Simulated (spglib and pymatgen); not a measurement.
Space group P2₁/m (No. 11); a = 5.474 Å, b = 4.442 Å, c = 10.556 Å, α = γ = 90.00°, β = 97.23°

| atom | site | symmetry | x | y | z |
|---|---|---|---|---|---|
| Dy | 2e | m | 0.4034 | 0.2500 | 0.2174 |
| Dy | 2e | m | 0.1118 | 0.2500 | 0.8751 |
| Dy | 2e | m | 0.2609 | 0.2500 | 0.5426 |
| Ni | 2e | m | 0.2218 | 0.7500 | 0.3608 |
| Pd | 2e | m | 0.3541 | 0.7500 | 0.0290 |
| Pd | 2e | m | 0.9249 | 0.2500 | 0.3101 |

### Question
List all atoms of the conventional cell.

### Answer
12 atoms, in fractional coordinates:

| atom | x | y | z |
|---|---|---|---|
| Dy | 0.4034 | 0.2500 | 0.2174 |
| Dy | 0.5966 | 0.7500 | 0.7826 |
| Dy | 0.1118 | 0.2500 | 0.8751 |
| Dy | 0.8882 | 0.7500 | 0.1249 |
| Dy | 0.2609 | 0.2500 | 0.5426 |
| Dy | 0.7391 | 0.7500 | 0.4574 |
| Ni | 0.2218 | 0.7500 | 0.3608 |
| Ni | 0.7782 | 0.2500 | 0.6392 |
| Pd | 0.3541 | 0.7500 | 0.0290 |
| Pd | 0.6459 | 0.2500 | 0.9710 |
| Pd | 0.0751 | 0.7500 | 0.6899 |
| Pd | 0.9249 | 0.2500 | 0.3101 |

The structure is the DFT-relaxed one (GGA, GGA+U or r2SCAN) of Materials Project entry mp-1225399. (spglib and pymatgen; tolerance 0.01 Å.)
